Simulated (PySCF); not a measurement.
Gas-phase reaction: 3 (CH3)2Si + 5 C3H6 (propylene) → 3 ethylsilane + 3 C5H8 (cyclic)

Method: PySCF energies plus ideal-gas RRHO corrections (1 bar). † marks an energy on the PBE0/def2-TZVP geometry and frequencies; other levels use their own. 6-31G* has spherical d functions here. All species are closed-shell singlets. B3LYP is the form with VWN-RPA correlation. (CH3)2Si: computed as isolated molecules; such fragments, hydroxides, amides, oligomers or adducts are transient or little studied in the gas.

LDA/def2-TZVP† gives ΔH°(298 K) = -672 kJ.

What do HF/6-31G*, ωB97M-V/def2-TZVP†, B3LYP/6-31G* give?

HF/6-31G*: -533 kJ; ωB97M-V/def2-TZVP†: -535 kJ; B3LYP/6-31G*: -518 kJ. For scale, ΔH°(298 K) is -672 kJ at this level, -535 kJ at ωB97M-V/def2-TZVP†, and runs from -877 to -384 kJ over the 18 levels computed.
